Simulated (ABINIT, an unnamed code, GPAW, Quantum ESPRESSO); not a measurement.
# Code comparison for InAsF6 (P1, 8 atoms in the cell)

Self-consistent single point, at a second geometry (lattice scaled by 0.98). First geometry:

```yaml
crystal:
  lattice:
    - [3.81934, 2.20510, 2.61994]
    - [-3.81934, 2.20510, 2.61994]
    - [0.00000, -4.41019, 2.61994]
  atoms:
    - { symbol: In, position: [0.00060, 0.99774, 0.00054] }
    - { symbol: As, position: [0.49785, 0.49884, 0.50276] }
    - { symbol: F, position: [0.29755, 0.57855, 0.22703] }
    - { symbol: F, position: [0.70477, 0.42076, 0.77695] }
    - { symbol: F, position: [0.21661, 0.30106, 0.57623] }
    - { symbol: F, position: [0.78043, 0.70410, 0.42028] }
    - { symbol: F, position: [0.58235, 0.22436, 0.29503] }
    - { symbol: F, position: [0.41984, 0.77460, 0.70117] }
```

Shared settings, as the unnamed code writes them: kpoints.mp_grid.grid = 3 3 3; scf.occupations.method = fermi_dirac; scf.occupations.width = 0.02 eV. Potentials and cutoffs stand in the table.

```tsv
code	model	ΔF from the first geometry (meV/atom)	pressure (GPa)	largest force (eV/Å)	gap on the mesh (eV)	cutoff
ABINIT	LDA (PW92), norm-conserving pseudopotentials (PseudoDojo nc-sr-04 LDA standard)	-27.9	-2.39	1.050	3.898	42 Ha
Quantum ESPRESSO	LDA (PZ), GBRV 1.5 ultrasoft (LDA) pseudopotentials	-10.3	0.29	1.272	3.874	40 Ry
GPAW	LDA (Perdew-Wang 92), GPAW PAW datasets LDA (gpaw-data 1.0.1)	-18.1	–	1.162	3.926	950 eV
unnamed code	LDA (PW92), PAW files made with PBE	-27.7	-2.89	1.020	3.938	default
```

For Quantum ESPRESSO (by 0.6 GPa) and the unnamed code (by 0.5 GPa) the energy change implies a higher mean pressure, against the two pressures, than for the other programs: a sign of finite-basis (Pulay) stress.

Size of the force on each atom (eV/Å): Sizes of forces hide their directions.

```tsv
code	In1	As2	F3	F4	F5	F6	F7	F8
ABINIT	0.047	1.050	0.377	0.211	0.346	0.529	0.289	0.438
Quantum ESPRESSO	0.047	1.230	1.153	0.764	0.954	0.121	0.455	1.272
GPAW	0.049	1.162	0.808	0.451	0.639	0.201	0.182	0.909
unnamed code	0.047	1.020	0.368	0.213	0.345	0.519	0.287	0.420
```

A dash marks a value that a program does not give, or that is left out as unsure.

Gaps are read on the mesh.

The spread over the programs that give each value: ΔF from the first geometry within 17.6 meV/atom; pressure within 3.18 GPa; largest force within 0.252 eV/Å; gap on the mesh within 0.064 eV.

The unnamed code's pressure is given at a fixed set of plane waves, as the other plane-wave codes print theirs; with its correction for the finite basis it is -2.34 GPa (the shift of 0.54 GPa shows how far the cutoff is from converged). The pressure of GPAW is left out: its cutoff lies under the one at which its stress was checked. The same LDA comes in different parametrisations, which differ slightly. In the pressure, Quantum ESPRESSO (by 2.68) lies more than 1 GPa from the median of the plane-wave programs.

The starting cell comes from a database of computed structures (which also holds hypothetical and non-ambient phases and stackings), without a prior relaxation at this level. Its atoms were displaced at random from the sites of space group no. 148. For this run, on top of that: lattice scaled by 0.98.

Left out of this page: CP2K (unsound by tests on forces, stress, charge or solver warnings).

Keys are those of the unnamed code.
